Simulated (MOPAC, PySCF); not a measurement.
C$_{2}$H$_{5}$B, SMILES `C=BC`, neutral singlet in the gas phase. 

Cartesian coordinates (Å):
```xyz
8

C      1.6211    -0.0024    -0.1137
B      0.2449    -0.0382    -0.0189
C     -1.2752    -0.0309     0.0879
H      2.2260    -0.9001    -0.1929
H      2.1789     0.9289    -0.1145
H     -1.6443    -0.5275     0.9881
H     -1.5821     1.0212     0.1548
H     -1.7692    -0.4511    -0.7909
```
Charge 0, multiplicity 1.

All levels are single points at this geometry (PBE0-D4/def2-TZVP); Pople sets use spherical d functions. Orbital energies aren't observables, and empty levels follow the basis.

HF/STO-3G in PySCF gives gap (eV) = 14.07.

Estimate the gap (eV) from each of these levels: B3LYP-D3(BJ)/def2-TZVP in PySCF; PBE-D3(BJ)/def2-TZVP in PySCF; PBE0-D4/def2-TZVP in PySCF; B3LYP/3-21G in PySCF; B3LYP/6-311+G** in PySCF; B3LYP/6-31G* in PySCF; BP86/6-31G* in PySCF; PBE/6-31G* in PySCF; HF/3-21G in PySCF; HF/6-31G* in PySCF; PM3 in MOPAC; PM7 in MOPAC.


```
level                            gap (eV)
-------------------------------  --------
B3LYP-D3(BJ)/def2-TZVP in PySCF      5.06
PBE-D3(BJ)/def2-TZVP in PySCF        3.40
PBE0-D4/def2-TZVP in PySCF           5.51
B3LYP/3-21G in PySCF                 5.11
B3LYP/6-311+G** in PySCF             5.05
B3LYP/6-31G* in PySCF                5.05
BP86/6-31G* in PySCF                 3.33
PBE/6-31G* in PySCF                  3.31
HF/3-21G in PySCF                   11.93
HF/6-31G* in PySCF                  11.96
PM3 in MOPAC                        10.50
PM7 in MOPAC                         8.88
```
